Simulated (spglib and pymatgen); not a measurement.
Space group P-1 (No. 2); a = 5.203 Å, b = 5.219 Å, c = 5.561 Å, α = 79.92°, β = 72.09°, γ = 63.48°

```csv
atom,site,symmetry,x,y,z
Na,1f,-1,0.5000,0.0000,0.5000
Na,1a,-1,0.0000,0.0000,0.0000
Na,2i,1,0.1605,0.6847,0.4900
Fe,2i,1,0.3259,0.3356,0.0033
O,2i,1,0.2763,0.0389,0.2102
O,2i,1,0.5496,0.3813,0.1989
O,2i,1,0.1085,0.3542,0.7919
```

Task: List all atoms of the conventional cell.

Result: 12 atoms, in fractional coordinates:

```csv
atom,x,y,z
Na,0.5000,0.0000,0.5000
Na,0.0000,0.0000,0.0000
Na,0.1605,0.6847,0.4900
Na,0.8395,0.3153,0.5100
Fe,0.3259,0.3356,0.0033
Fe,0.6741,0.6644,0.9967
O,0.2763,0.0389,0.2102
O,0.7237,0.9611,0.7898
O,0.4504,0.6187,0.8011
O,0.5496,0.3813,0.1989
O,0.1085,0.3542,0.7919
O,0.8915,0.6458,0.2081
```

The structure is the DFT-relaxed one (GGA, GGA+U or r2SCAN) of Materials Project entry mp-1305509. By spglib and pymatgen, symprec 0.01 Å.
